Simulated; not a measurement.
C (graphene), cut as (5,2) nanotube. Cell contents C52; atoms relaxed. k-points: Γ-centred 1×1×5 mesh; occupations: Fermi-Dirac, 0.020 eV; spin polarisation not allowed. Scalar-relativistic, no spin-orbit coupling.

 The relaxation kept the symmetry of its start, so a lower minimum of less symmetry isn't excluded.

Task: Predict the electronic structure (gap or metallic character, levels against vacuum) and energy from PBE.

Result: 
| Quantity | Value |
|---|---|
| electronic character | metallic (bands cross the Fermi level) |
| work function | 4.35 eV |
| band crossings of the Fermi level between zone centre and edge, on the k-points solved (spin-degenerate bands counted once) | 3 |
| excess energy per atom over the reference cells C2 (static energies, no zero-point motion) | 0.330 eV/atom |
| excess energy per length | 1.934 eV/Å |
| relaxed period along the axis | 8.885 Å |
| change of the period from that of the bulk or sheet | -0.10 % |
| change of bonding against the cut | none |
| number of neighbours within 1.702 Å | 3 for 52 atoms |
| mean C-C distance (least to greatest) | 1.432 Å (1.418 to 1.441) |
